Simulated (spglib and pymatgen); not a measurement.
```
KHCO2
1.0
    2.96559    -3.47559     0.00000
    2.96559     3.47559     0.00000
    0.00000     0.00000     7.05183
K H C O
2 2 2 4
Direct
  0.00000   0.00000   0.50000
  0.00000   0.00000   0.00000
  0.44160   0.55840   0.25000
  0.55840   0.44160   0.75000
  0.60184   0.39816   0.25000
  0.39816   0.60184   0.75000
  0.49474   0.12338   0.25000
  0.50526   0.87662   0.75000
  0.12338   0.49474   0.75000
  0.87662   0.50526   0.25000
```

Problem. Give the reciprocal lattice vectors (with 2π) and the volume of the Brillouin zone.

Solution. rows in 1/Å:
```
 1.0593  -0.9039   0.0000
 1.0593   0.9039   0.0000
 0.0000   0.0000   0.8910
```

Zone volume 1.706 Å⁻³.

Problem. Reduce the Γ-centred 10×10×6 Monkhorst–Pack mesh by symmetry and time reversal: how many points are left?

Solution. 124 of 600.

Structure: Materials Project mp-643989, relaxed with DFT. By spglib and pymatgen, symprec 0.01 Å.
